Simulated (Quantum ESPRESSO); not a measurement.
## Effort and miss along a sweep of ecutwfc: BrF3 (Cmc2_1, 8 atoms in the cell)

Cell: a = 4.5170 Å, b = 4.5170 Å, c = 6.6240 Å, α = 90.00°, β = 90.00°, γ = 107.92°.

Level of theory: PBEsol, GBRV 1.5 ultrasoft (PBESOL) pseudopotentials (plane waves; Quantum ESPRESSO 7.5).

Base settings: ecutwfc = 40 Ry; ecutrho = 200 Ry; occupations = smearing; smearing = methfessel-paxton; degauss = 0.0147 Ry; potentials = {F: f_pbesol_v1.4.uspp.F.UPF, Br: br_pbesol_v1.4.uspp.F.UPF}; K_POINTS = automatic 4 4 3 0 0 0; conv_thr = 1e-11 Ry.

Misses are taken against the tightest run, 80 Ry (ecutrho: 200 Ry → 400 Ry), which need not be fully converged itself. The energy is the free energy per atom.

The count of work is k-points × plane waves × bands × iterations; it is no time, and leaves out set-up, grids and terms that scale otherwise. Core times come from one kind of shared machine and are given to one figure; runs under 30 s give none.

The starting cell comes from a database of published, mostly measured structures (it also holds non-ambient and calculated ones), without a prior relaxation at this level. In the base run, with a pressure of about 6 GPa the cell is away from its equilibrium volume at this level. In the base run, forces exceed 1 eV/Å.

```tsv
ecutwfc	energy less reference (meV/atom)	pressure less reference (GPa)	largest difference in the force on any atom (eV/Å)	count of work / reference	core time / reference (rough)
16 Ry (ecutrho: 200 Ry → 80 Ry)	9808.14	-270.95	1.349	0.085	–
20 Ry (ecutrho: 200 Ry → 100 Ry)	3365.98	-121.51	0.901	0.12	–
24 Ry (ecutrho: 200 Ry → 120 Ry)	1074.83	-49.59	0.141	0.15	–
28 Ry (ecutrho: 200 Ry → 140 Ry)	327.14	-19.15	0.045	0.19	0.2
32 Ry (ecutrho: 200 Ry → 160 Ry)	87.57	-6.59	0.011	0.25	0.2
36 Ry (ecutrho: 200 Ry → 180 Ry)	19.10	-1.84	0.009	0.33	0.3
40 Ry	3.83	-0.36	0.005	0.38	0.3
46 Ry (ecutrho: 200 Ry → 230 Ry)	1.21	0.00	0.003	0.47	0.4
52 Ry (ecutrho: 200 Ry → 260 Ry)	0.93	0.00	0.002	0.56	0.4
60 Ry (ecutrho: 200 Ry → 300 Ry)	0.53	0.01	0.001	0.65	0.6
70 Ry (ecutrho: 200 Ry → 350 Ry)	0.37	0.00	0.001	0.82	0.9
80 Ry (ecutrho: 200 Ry → 400 Ry)	0.00	0.00	0.000	1.0	1
```

Coarsest setting among those run that, with all tighter ones, holds the energy within 5 meV/atom of the reference: 40 Ry, off by 3.8 meV/atom; it needs 0.38 of the reference's count of work and about 0.3 of the reference's time.

Coarsest setting among those run that, with all tighter ones, holds the energy within 2 meV/atom of the reference: 46 Ry (ecutrho: 200 Ry → 230 Ry), off by 1.2 meV/atom; its saving against the reference is no more than about a factor of 2 in the count of work.

The step from 32 Ry (ecutrho: 200 Ry → 160 Ry) to 70 Ry (ecutrho: 200 Ry → 350 Ry): it takes the miss in the energy from 88 to 0.37 meV/atom, for 3.2 times the count of work and roughly 4 times the time.
